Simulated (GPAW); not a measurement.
## Work function of O/Al(111) at several levels

Wanted: work functions and dipole of O/Al(111), with the cost of each level.

Main program and level: GPAW 26.7.0; GPAW, PAW setups; slab in vacuum, relaxation, in the first sound run; inputs show where later runs differ.

## 1. Set-up

The cell holds 5 atoms: 4 Al and 1 O. Cell: a = 2.864 Å, b = 2.864 Å, c = 22.218 Å, α = 90.0°, β = 90.0°, γ = 60.0°. Vacuum lies along c.

## 2. Relaxing the atoms

The atoms are relaxed first, since the surface dipole, and with it the work function, follows the positions of the outer layers. The lowest 2 atoms are held at bulk positions and keep their forces.

Input file run.py:

```python
import json
import numpy as np
from ase import Atoms
from ase.constraints import FixAtoms
from ase.optimize import BFGS
from gpaw import GPAW, PW

slab = Atoms(
    ['Al', 'Al', 'Al', 'Al', 'O'],
    positions=[
        [0.00000, 0.00000, 7.00000],
        [1.43189, 0.82670, 9.33827],
        [2.86378, 1.65341, 11.67654],
        [0.00000, 0.00000, 14.01481],
        [1.43189, 0.00000, 15.21755]],
    cell=[[2.86378, 0.0, 0.0], [1.43189, 2.48011, 0.0], [0.0, 0.0, 22.21755]],
    pbc=[True, True, False])

slab.calc = GPAW(mode=PW(500), xc='PBE', kpts={'size': (13, 13, 1), 'gamma': True},
                 occupations={'name': 'fermi-dirac', 'width': 0.1}, nbands='200%',
                 convergence={'density': 1e-05}, maxiter=200,
                 poissonsolver={'dipolelayer': 'xy'},
                 symmetry={'tolerance': 1e-3, 'extra_ids': [1, 1, 0, 0, 0]}, txt='slab.txt')
result = {}
slab.set_constraint(FixAtoms([0, 1]))
path = []
opt = BFGS(slab, maxstep=0.2)
opt.attach(lambda: path.append((slab.get_potential_energy(), slab.positions.tolist(), slab.get_forces().tolist())))
result['relaxed'] = bool(opt.run(fmax=0.03, steps=40))
result['path'] = path
energy = slab.get_potential_energy()
fermi = slab.calc.get_fermi_level()
v = slab.calc.get_electrostatic_potential().mean((0, 1)) - fermi
n = slab.calc.get_pseudo_density().mean((0, 1))
L = slab.cell[2, 2]
z = np.arange(len(v)) * L / len(v)
low, high = slab.positions[:, 2].min(), slab.positions[:, 2].max()
below, above = np.interp([low - 4.8, high + 4.8], z, v)
slopes = [np.interp(x, z, np.gradient(v, z)) for x in (low - 4.8, high + 4.8)]
eps = np.array([[slab.calc.get_eigenvalues(k, s) for k in range(len(slab.calc.get_ibz_k_points()))]
                for s in range(slab.calc.get_number_of_spins())]) - fermi
top, bottom = eps[eps < 0].max(), eps[eps > 0].min()
dipole = slab.get_dipole_moment()[2]
print(f'energy {energy:.4f} eV, Fermi level {fermi:.4f} eV, dipole {dipole:.5f} e A')
print(f'potential 4.8 A off the faces, from the Fermi level: lower {below:.4f} eV, upper {above:.4f} eV')
print(f'slope of the potential there: lower {slopes[0]:.5f}, upper {slopes[1]:.5f} eV/A')
print(f'nearest levels on the mesh: {top:.4f} and {bottom:.4f} eV')
print('magnetic moment', round(slab.get_magnetic_moment(), 3))
result.update(energy=energy, fermi=fermi, dipole=dipole, below=below, above=above, slopes=slopes, edges=[top, bottom],
              z=z.tolist(), v=v.tolist(), n=n.tolist(), positions=slab.positions.tolist(),
              forces=slab.get_forces(apply_constraint=False).tolist(), moments=slab.get_magnetic_moments().tolist())
json.dump(result, open('result.json', 'w'))
```

The run is started by

```bash
OMP_NUM_THREADS=1 OPENBLAS_NUM_THREADS=1 python run.py
```

The log of the run:

```text
Step          Energy          fmax
BFGS:    0      -21.832326        4.235416
BFGS:    1      -22.259378        2.819041
BFGS:    2      -22.442851        1.520069
BFGS:    3      -22.487810        0.313657
BFGS:    4      -22.489908        0.240696
BFGS:    5      -22.498935        0.427430
BFGS:    6      -22.516808        0.821568
BFGS:    7      -22.580436        1.997624
BFGS:    8      -22.590816        2.704090
BFGS:    9      -22.637603        2.398353
BFGS:   10      -22.715516        2.390779
BFGS:   11      -23.551021        0.920888
BFGS:   12      -23.507172        1.738680
BFGS:   13      -23.580680        0.560382
BFGS:   14      -23.586925        0.329941
BFGS:   15      -23.588896        0.178682
[...]
BFGS:   29      -23.603916        0.044282
BFGS:   30      -23.603997        0.041764
BFGS:   31      -23.604103        0.062320
BFGS:   32      -23.604227        0.067684
BFGS:   33      -23.607630        0.180840
BFGS:   34      -23.609534        0.164609
BFGS:   35      -23.611036        0.058692
BFGS:   36      -23.611257        0.016714
energy -23.5821 eV, Fermi level 0.8525 eV, dipole -0.03934 e A
potential 4.8 A off the faces, from the Fermi level: lower 3.9971 eV, upper 4.9874 eV
slope of the potential there: lower -0.00197, upper 0.00031 eV/A
nearest levels on the mesh: -0.0589 and 0.0110 eV
magnetic moment 0.0
```

Wall time 45 min (1 thread of Arm Neoverse V1, shared host); peak memory 0.27 GiB.

Step by step (22 of 37):

| step | energy less that of the first step (eV) | largest force (eV/Å) |
| --- | --- | --- |
| 1 | 0.0000 | 4.2354 |
| 3 | -0.6147 | 1.5201 |
| 4 | -0.6596 | 0.3137 |
| 6 | -0.6709 | 0.4274 |
| 8 | -0.7525 | 1.9976 |
| 10 | -0.8098 | 2.3984 |
| 11 | -0.8878 | 2.3908 |
| 13 | -1.6812 | 1.7387 |
| 15 | -1.7608 | 0.3299 |
| 16 | -1.7628 | 0.1787 |
| 18 | -1.7645 | 0.1415 |
| 20 | -1.7663 | 0.1836 |
| 22 | -1.7693 | 0.1648 |
| 23 | -1.7701 | 0.1664 |
| 25 | -1.7716 | 0.1848 |
| 27 | -1.7750 | 0.2107 |
| 28 | -1.7767 | 0.1176 |
| 30 | -1.7775 | 0.0443 |
| 32 | -1.7777 | 0.0623 |
| 34 | -1.7814 | 0.1808 |
| 35 | -1.7833 | 0.1646 |
| 37 | -1.7850 | 0.0167 |

The atoms that moved most (Å):

```
atom     dx     dy      dz  length
  O5  0.000  0.827  -0.521   0.977
 Al3  0.000  0.010  -0.072   0.073
 Al4  0.000  0.001  -0.051   0.051
```

Final coordinates:

```xyz
5
Lattice="2.8638 0.0000 0.0000 1.4319 2.4801 0.0000 0.0000 0.0000 22.2175" Properties=species:S:1:pos:R:3
Al    0.0000    0.0000    7.0000
Al    1.4319    0.8267    9.3383
Al    2.8638    1.6639   11.6042
Al    0.0000    0.0007   13.9637
O     1.4319    0.8268   14.6967
```

This step gave:

```
dipole along the normal                    : -0.03934 e·Å
levels nearest the Fermi level on the mesh : -0.05885, 0.01098 eV from the Fermi level
upper work function                        : 4.987 eV
lower work function                        : 3.997 eV
```

The electrostatic potential energy of an electron (without an applied field's), less the Fermi level, planar mean oscillates, so the rows of the table below give means over windows of 2.31 Å about each position, cut where the curve ends. Its maxima inside the range that stand out by 2 % of the span (Å: eV): 8.1: -0.499, 10.5: -0.873, 12.8: -0.412, 14.3: -15.7. Its minima: 7.0: -15.8, 9.3: -16.0, 11.6: -16.0, 14.0: -17.0, 14.6: -17.3.

Electrostatic potential energy of an electron (without an applied field's), less the Fermi level, planar mean against z; means over each step:

```csv
z (Å),"electrostatic potential energy of an electron (without an applied field's), less the Fermi level, planar mean (eV)"
1.16,4.04
3.46,3.97
5.77,-1.31
8.08,-6.98
10.39,-7.58
12.70,-7.04
15.01,-6.30
17.32,4.97
19.63,4.99
21.94,4.95
```

Pseudo valence density, planar mean against z:

```
z (Å)  pseudo valence density, planar mean (e/Å³)
    3                                      9.3e-5
    4                                     0.00105
    5                                      0.0123
    6                                       0.105
    7                                       0.148
    8                                       0.177
    9                                       0.186
   10                                       0.202
   11                                       0.202
   12                                       0.194
   13                                       0.177
   14                                       0.309
   15                                       0.736
   16                                      0.0214
   17                                      6.2e-4
   18                                      2.5e-5
```

The relaxation lowered the energy of the cell by 1.78 eV (energies extrapolated to zero smearing; the optimiser's log prints free energies). The largest force left on a free atom is 0.017 eV/Å.

## 3. The slab's potential

With the geometry fixed, the planar mean of the potential gives the vacuum level on each side.

This step: GPAW, PAW setups; slab in vacuum (GPAW 26.7.0).

Changes to run.py since step 2:

```diff
@@ -3,4 +3,2 @@
 from ase import Atoms
-from ase.constraints import FixAtoms
-from ase.optimize import BFGS
 from gpaw import GPAW, PW
@@ -12,5 +10,5 @@
         [1.43189, 0.82670, 9.33827],
-        [2.86378, 1.65341, 11.67654],
-        [0.00000, 0.00000, 14.01481],
-        [1.43189, 0.00000, 15.21755]],
+        [2.86378, 1.66389, 11.60417],
+        [0.00000, 0.00072, 13.96373],
+        [1.43189, 0.82677, 14.69668]],
     cell=[[2.86378, 0.0, 0.0], [1.43189, 2.48011, 0.0], [0.0, 0.0, 22.21755]],
@@ -22,10 +20,4 @@
                  poissonsolver={'dipolelayer': 'xy'},
-                 symmetry={'tolerance': 1e-3, 'extra_ids': [1, 1, 0, 0, 0]}, txt='slab.txt')
+                 symmetry={'tolerance': 1e-3}, txt='slab.txt')
 result = {}
-slab.set_constraint(FixAtoms([0, 1]))
-path = []
-opt = BFGS(slab, maxstep=0.2)
-opt.attach(lambda: path.append((slab.get_potential_energy(), slab.positions.tolist(), slab.get_forces().tolist())))
-result['relaxed'] = bool(opt.run(fmax=0.03, steps=40))
-result['path'] = path
 energy = slab.get_potential_energy()
```

The log of the run:

```text
energy -23.5821 eV, Fermi level 0.8524 eV, dipole -0.03935 e A
potential 4.8 A off the faces, from the Fermi level: lower 3.9971 eV, upper 4.9875 eV
slope of the potential there: lower -0.00197, upper 0.00031 eV/A
nearest levels on the mesh: -0.0589 and 0.0110 eV
magnetic moment 0.0
```

Elapsed: 72 s, on 1 thread; peak memory 0.26 GiB.

Numbers from this step:

| Property | Result |
| --- | --- |
| dipole along the normal | -0.03935 e·Å |
| levels nearest the Fermi level on the mesh | -0.05886, 0.01100 eV from the Fermi level |

The electrostatic potential energy of an electron (without an applied field's), less the Fermi level, planar mean oscillates, so the rows of the table below give means over windows of 2.31 Å about each position, cut where the curve ends. Its maxima inside the range that stand out by 2 % of the span (Å: eV): 8.1: -0.499, 10.5: -0.873, 12.8: -0.412, 14.3: -15.7. Its minima: 7.0: -15.8, 9.3: -16.0, 11.6: -16.0, 14.0: -17.0, 14.6: -17.3.

Electrostatic potential energy of an electron (without an applied field's), less the Fermi level, planar mean against z; means over each step:

z (Å), electrostatic potential energy of an electron (without an applied field's), less the Fermi level, planar mean (eV) and a bar from the least value:
```
     1.16        4.0 ############################
     3.46        4.0 ############################
     5.77       -1.3 ###############
     8.08       -7.0 #
    10.39       -7.6 
    12.70       -7.0 #
    15.01       -6.3 ###
    17.32        5.0 ##############################
    19.63        5.0 ##############################
    21.94        4.9 ##############################
```

Table of pseudo valence density, planar mean by z:

z (Å), pseudo valence density, planar mean (e/Å³) and a bar:
```
        3       0.00 
        4       0.00 
        5       0.01 #
        6       0.11 ####
        7       0.15 ######
        8       0.18 #######
        9       0.19 ########
       10       0.20 ########
       11       0.20 ########
       12       0.19 ########
       13       0.18 #######
       14       0.31 #############
       15       0.74 ##############################
       16       0.02 #
       17       0.00 
       18       0.00
```

The potential is flat to 0.002 eV/Å where it is read, so the vacuum is wide enough.

## 4. OptPBE vdW: xc = "optPBE-vdW"

The same geometry under optPBE-vdW, to see how far the functional moves the levels against the vacuum (the van der Waals functionals take revPBE setups).

Changes to run.py since step 3:

```diff
@@ -16,3 +16,3 @@
 
-slab.calc = GPAW(mode=PW(500), xc='PBE', kpts={'size': (13, 13, 1), 'gamma': True},
+slab.calc = GPAW(mode=PW(500), xc='optPBE-vdW', kpts={'size': (13, 13, 1), 'gamma': True},
                  occupations={'name': 'fermi-dirac', 'width': 0.1}, nbands='200%',
```

The log of the run:

```text
energy -46.0993 eV, Fermi level 0.7568 eV, dipole -0.04363 e A
potential 4.8 A off the faces, from the Fermi level: lower 4.1347 eV, upper 5.2346 eV
slope of the potential there: lower -0.00325, upper 0.00034 eV/A
nearest levels on the mesh: -0.0698 and 0.0091 eV
magnetic moment 0.0
```

Run time: 83 s. Hardware: 1 thread; peak memory 0.4 GiB.

This step gave:

* dipole along the normal: -0.04363 e·Å
* levels nearest the Fermi level on the mesh: -0.06979, 0.009117 eV from the Fermi level
* upper work function: 5.235 eV
* lower work function: 4.135 eV

Electrostatic potential energy of an electron (without an applied field's), less the Fermi level, planar mean against z:

```
z (Å)  electrostatic potential energy of an electron (without an applied field's), less the Fermi level, planar mean (eV)
  0.0                                                                                                                4.69
  0.5                                                                                                                4.14
  1.0                                                                                                                4.14
  1.5                                                                                                                4.14
  2.0                                                                                                                4.14
  2.5                                                                                                                4.13
  3.0                                                                                                                4.13
  3.5                                                                                                                4.12
  4.0                                                                                                                4.08
  4.5                                                                                                                3.99
  5.0                                                                                                                3.70
  5.5                                                                                                                2.76
  6.0                                                                                                             -0.0961
  6.5                                                                                                               -7.63
  7.0                                                                                                               -15.7
  7.5                                                                                                               -7.76
  8.0                                                                                                               -1.07
  8.5                                                                                                               -2.29
  9.0                                                                                                               -11.3
  9.5                                                                                                               -14.7
 10.0                                                                                                               -4.76
 10.5                                                                                                              -0.972
 11.0                                                                                                               -5.80
 11.5                                                                                                               -15.4
 12.0                                                                                                               -9.96
 12.5                                                                                                               -1.53
 13.0                                                                                                               -1.48
 13.5                                                                                                               -9.29
 14.0                                                                                                               -17.0
 14.5                                                                                                               -16.6
 15.0                                                                                                               -5.87
 15.5                                                                                                                3.37
 16.0                                                                                                                4.90
 16.5                                                                                                                5.17
 17.0                                                                                                                5.22
 17.5                                                                                                                5.23
 18.0                                                                                                                5.23
 18.5                                                                                                                5.23
 19.0                                                                                                                5.23
 19.5                                                                                                                5.23
 20.0                                                                                                                5.23
 20.5                                                                                                                5.23
 21.0                                                                                                                5.23
 21.5                                                                                                                5.23
 22.0                                                                                                                5.02
```

The pseudo valence density, planar mean by z:

| z (Å) | pseudo valence density, planar mean (e/Å³) |
| --- | --- |
| 2.5 | 5.5e-5 |
| 3.0 | 1.5e-4 |
| 3.5 | 4.3e-4 |
| 4.0 | 0.00127 |
| 4.5 | 0.00396 |
| 5.0 | 0.0126 |
| 5.5 | 0.0399 |
| 6.0 | 0.104 |
| 6.5 | 0.186 |
| 7.0 | 0.150 |
| 7.5 | 0.195 |
| 8.0 | 0.176 |
| 8.5 | 0.187 |
| 9.0 | 0.187 |
| 9.5 | 0.158 |
| 10.0 | 0.202 |
| 10.5 | 0.191 |
| 11.0 | 0.202 |
| 11.5 | 0.147 |
| 12.0 | 0.193 |
| 12.5 | 0.194 |
| 13.0 | 0.178 |
| 13.5 | 0.183 |
| 14.0 | 0.308 |
| 14.5 | 0.963 |
| 15.0 | 0.735 |
| 15.5 | 0.141 |
| 16.0 | 0.0220 |
| 16.5 | 0.00374 |
| 17.0 | 7.5e-4 |
| 17.5 | 1.6e-4 |
| 18.0 | 3.5e-5 |

Force by atom:

| atom | x (eV/Å) | y (eV/Å) | z (eV/Å) | size |
| --- | --- | --- | --- | --- |
| Al1 | 0.000 | 0.001 | -0.100 | 0.100 |
| Al2 | 0.000 | 0.006 | 0.005 | 0.008 |
| Al3 | 0.000 | -0.012 | 0.020 | 0.023 |
| Al4 | 0.000 | -0.008 | 0.112 | 0.112 |
| O5 | 0.000 | 0.013 | -0.080 | 0.081 |

The upper face's work function is 5.235 eV, against 4.987 eV in the first plane-wave PBE run at this geometry.

## 5. Self-consistent run: xc = "LDA"

The same geometry under LDA, to see how far the functional moves the levels against the vacuum.

Changes to run.py since step 4:

```diff
@@ -16,3 +16,3 @@
 
-slab.calc = GPAW(mode=PW(500), xc='optPBE-vdW', kpts={'size': (13, 13, 1), 'gamma': True},
+slab.calc = GPAW(mode=PW(500), xc='LDA', kpts={'size': (13, 13, 1), 'gamma': True},
                  occupations={'name': 'fermi-dirac', 'width': 0.1}, nbands='200%',
```

The log of the run:

```text
energy -26.1871 eV, Fermi level 0.6222 eV, dipole -0.04439 e A
potential 4.8 A off the faces, from the Fermi level: lower 4.1731 eV, upper 5.2918 eV
slope of the potential there: lower -0.00190, upper 0.00031 eV/A
nearest levels on the mesh: -0.0697 and 0.0205 eV
magnetic moment 0.0
```

Elapsed: 69 s, on 1 thread; peak memory 0.26 GiB.

This step gave:

```
dipole along the normal                    : -0.04439 e·Å
levels nearest the Fermi level on the mesh : -0.06972, 0.02053 eV from the Fermi level
upper work function                        : 5.292 eV
lower work function                        : 4.173 eV
```

The upper face's work function is 5.292 eV, against 4.987 eV in the first plane-wave PBE run at this geometry.

(Part 1 of 2 ends here.)

[Logs are printed without paths, hosts, clocks, repeated set-up lines and the standing remarks that a program may print on its own settings, such as how far it seeks lower states.]

[Hosts, paths, dates, database ids (printed as entryN), source tags and the programs' standing remarks are cut or masked in the printed files.]
